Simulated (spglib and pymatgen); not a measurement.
Space group Cmcm (No. 63); a = 4.5920 Å, b = 13.8497 Å, c = 6.7692 Å, α = β = γ = 90.00°

```
atom  site  symmetry       x       y       z
----  ----  --------  ------  ------  ------
La      4c       m2m  0.0000  0.0474  0.2500
La      4c       m2m  0.0000  0.2253  0.7500
Ge      8f       m..  0.0000  0.4010  0.0560
```

Question: Expand the sites to the full conventional cell.

Answer: 16 atoms, in fractional coordinates:

```
atom       x       y       z
----  ------  ------  ------
La    0.0000  0.0474  0.2500
La    0.0000  0.9526  0.7500
La    0.5000  0.4526  0.7500
La    0.5000  0.5474  0.2500
La    0.0000  0.2253  0.7500
La    0.0000  0.7747  0.2500
La    0.5000  0.2747  0.2500
La    0.5000  0.7253  0.7500
Ge    0.0000  0.4010  0.0560
Ge    0.0000  0.4010  0.4440
Ge    0.0000  0.5990  0.5560
Ge    0.0000  0.5990  0.9440
Ge    0.5000  0.0990  0.5560
Ge    0.5000  0.0990  0.9440
Ge    0.5000  0.9010  0.0560
Ge    0.5000  0.9010  0.4440
```

Structure: Materials Project mp-1084830, relaxed with DFT. By spglib and pymatgen, symprec 0.01 Å.
